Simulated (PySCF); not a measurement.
Gas-phase reaction: Sn(OH)₂ → SnO + H + OH

Computed with PySCF and rigid-rotor harmonic-oscillator thermochemistry at 1 bar. † marks an energy on the PBE0/def2-TZVP geometry and frequencies. CCSD(T) freezes the core. Open shells (unrestricted): H (multiplicity 2), OH (multiplicity 2, electronic degeneracy 4); the rest are closed-shell singlets. Spin-orbit splitting is ignored; it lowers the true energy and changes the entropy of OH. B3LYP is the form with VWN-RPA correlation. Sn: scalar-relativistic def2 core potential, no spin-orbit coupling. Sn(OH)₂: computed as isolated molecules; such fragments, hydroxides, amides, oligomers or adducts are transient or little studied in the gas. CCSD(T) isn't extrapolated to the basis-set limit; its ΔH°(298 K) is 605.8 kJ in def2-SVP and 646.2 kJ in def2-TZVPP. The harmonic model lacks anharmonicity and excited electronic states, which grow with temperature; levels with a mode under 35 cm⁻¹ are left out. Internal rotation in Sn(OH)₂ is treated as a harmonic vibration of one conformer, which makes the entropy rough. Warning, large T1 diagnostic: SnO (CCSD(T)/def2-SVP†, CCSD(T)/def2-TZVPP†).

```tsv
level	ΔE electronic, kJ	ΔH°(298 K), kJ	ΔS°(298 K), J/K	ΔG°(1600 K), kJ
B3LYP/def2-TZVP†	680	649	236	270
CCSD(T)/def2-SVP†	636	606	236	226
CCSD(T)/def2-TZVPP†	677	646	236	267
PBE/def2-TZVP†	678	648	236	268
PBE0/def2-SVP†	686	656	236	276
r2SCAN/def2-TZVP†	686	656	236	276
LDA/def2-TZVP†	786	756	236	376
ωB97X-V/def2-TZVP†	705	675	236	295
```
ΔH° is lowest at CCSD(T)/def2-SVP† and highest at LDA/def2-TZVP†. No reference value is set beside these.
